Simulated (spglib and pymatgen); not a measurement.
Space group Pnma (No. 62); a = 6.4286 Å, b = 3.9742 Å, c = 6.7816 Å, α = β = γ = 90.00°

```json
[
 {"atom": "Sc", "site": "4c", "symmetry": ".m.", "x": "0.0096", "y": "0.7500", "z": "0.3047"},
 {"atom": "Co", "site": "4c", "symmetry": ".m.", "x": "0.1500", "y": "0.2500", "z": "0.0595"},
 {"atom": "Si", "site": "4c", "symmetry": ".m.", "x": "0.2949", "y": "0.2500", "z": "0.3898"}
]
```

Q: List the strongest reflections for Ag Kα radiation (λ = 0.560885 Å).

A: Simulated powder pattern, Ag Kα, λ = 0.560885 Å (kinematic, ideal powder, no thermal factors, no anomalous dispersion; the 30 strongest lines at most, above 1 %, up to 2θ = 30°):

```json
[
 {"2θ (°)": "6.89", "I/Imax (%)": "44", "hkl": "(101)"},
 {"2θ (°)": "10.64", "I/Imax (%)": "33", "hkl": "(111)"},
 {"2θ (°)": "12.89", "I/Imax (%)": "22", "hkl": "(210)"},
 {"2θ (°)": "13.45", "I/Imax (%)": "96", "hkl": "(112)"},
 {"2θ (°)": "13.74", "I/Imax (%)": "100", "hkl": "(211)"},
 {"2θ (°)": "13.81", "I/Imax (%)": "33", "hkl": "(202)"},
 {"2θ (°)": "15.11", "I/Imax (%)": "23", "hkl": "(103)"},
 {"2θ (°)": "15.78", "I/Imax (%)": "61", "hkl": "(301)"},
 {"2θ (°)": "16.03", "I/Imax (%)": "32", "hkl": "(212)"},
 {"2θ (°)": "16.23", "I/Imax (%)": "69", "hkl": "(020)"},
 {"2θ (°)": "16.41", "I/Imax (%)": "79", "hkl": "(013)"},
 {"2θ (°)": "17.17", "I/Imax (%)": "14", "hkl": "(113)"},
 {"2θ (°)": "17.45", "I/Imax (%)": "8.5", "hkl": "(203)"},
 {"2θ (°)": "17.76", "I/Imax (%)": "14", "hkl": "(311)"},
 {"2θ (°)": "19.59", "I/Imax (%)": "10", "hkl": "(312)"},
 {"2θ (°)": "19.70", "I/Imax (%)": "7.7", "hkl": "(104)"},
 {"2θ (°)": "21.37", "I/Imax (%)": "18", "hkl": "(222)"},
 {"2θ (°)": "22.22", "I/Imax (%)": "14", "hkl": "(411)"},
 {"2θ (°)": "22.24", "I/Imax (%)": "14", "hkl": "(123)"},
 {"2θ (°)": "22.27", "I/Imax (%)": "13", "hkl": "(402)"},
 {"2θ (°)": "22.71", "I/Imax (%)": "40", "hkl": "(321)"},
 {"2θ (°)": "24.40", "I/Imax (%)": "7.8", "hkl": "(105)"},
 {"2θ (°)": "25.70", "I/Imax (%)": "41", "hkl": "(314)"},
 {"2θ (°)": "26.76", "I/Imax (%)": "11", "hkl": "(132)"},
 {"2θ (°)": "26.91", "I/Imax (%)": "12", "hkl": "(231)"},
 {"2θ (°)": "26.94", "I/Imax (%)": "9.6", "hkl": "(511)"},
 {"2θ (°)": "27.68", "I/Imax (%)": "12", "hkl": "(422)"},
 {"2θ (°)": "28.21", "I/Imax (%)": "7.8", "hkl": "(512)"},
 {"2θ (°)": "28.41", "I/Imax (%)": "13", "hkl": "(033)"},
 {"2θ (°)": "29.44", "I/Imax (%)": "8.1", "hkl": "(125)"}
]
```

Coordinates from mp-1103034 of the Materials Project (computed, not measured). Worked out with spglib and pymatgen to 0.01 Å.
